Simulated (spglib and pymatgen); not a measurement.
# RbCaBr₃: one structure

RbCaBr3: monoclinic, a = 8.1201 Å, b = 8.1238 Å, c = 5.7404 Å, α = 90.00°, β = 90.09°, γ = 90.00°.

Task: Compute d for (1 0 -1) and (3 1 -2) and their interplanar angle.

Result: d(1 0 -1) = 4.691 Å, d(3 1 -2) = 1.915 Å, angle between normals 17.7°; both lie in the zone [1 -1 1].

Task: Compute d for (-1 0 3) and (221) and their interplanar angle.

Result: d(-1 0 3) = 1.863 Å, d(221) = 2.567 Å, angle between normals 73.1°; both lie in the zone [-6 7 -2].

Task: Compute d for (320) and (-1 2 3) and their interplanar angle.

Result: d(320) = 2.252 Å, d(-1 2 3) = 1.693 Å, angle between normals 86.6°; both lie in the zone [6 -9 8].

Structure: Materials Project mp-998198, relaxed with DFT. By spglib and pymatgen, symprec 0.01 Å.
